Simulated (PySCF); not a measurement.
Gas-phase reaction: 2 InH + 4 C3H7 (i-propyl) → 2 In(CH3)3 + 3 C2H4

Energies from PySCF, thermal terms from the rigid-rotor harmonic-oscillator model, ideal gas at 1 bar. † marks an energy on the PBE0/def2-TZVP geometry and frequencies; other levels use their own. MP2 freezes the core. Open shells (unrestricted): C3H7 (i-propyl) (multiplicity 2); the rest are closed-shell singlets. In: scalar-relativistic def2 core potential, no spin-orbit coupling. InH: computed as isolated molecules; such fragments, hydroxides, amides, oligomers or adducts are transient or little studied in the gas. MP2 isn't extrapolated to the basis-set limit.

```tsv
level	ΔH°(298 K), kJ
BLYP/def2-TZVP†	___
HF/def2-TZVP†	-167
M06-2X/def2-TZVP†	___
MP2/def2-SVP†	-401
MP2/def2-TZVPP†	-504
PBE/def2-SVP	-298
PBE/def2-TZVP†	___
PBE0/def2-SVP†	-275
PBE0/def2-TZVP	-345
ωB97M-V/def2-TZVP†	-434
ωB97X-V/def2-TZVP†	___
```

Q: Fill in the missing entries.

A: 
- BLYP/def2-TZVP†, ΔH°(298 K), kJ: -367
- M06-2X/def2-TZVP†, ΔH°(298 K), kJ: -433
- PBE/def2-TZVP†, ΔH°(298 K), kJ: -369
- ωB97X-V/def2-TZVP†, ΔH°(298 K), kJ: -411
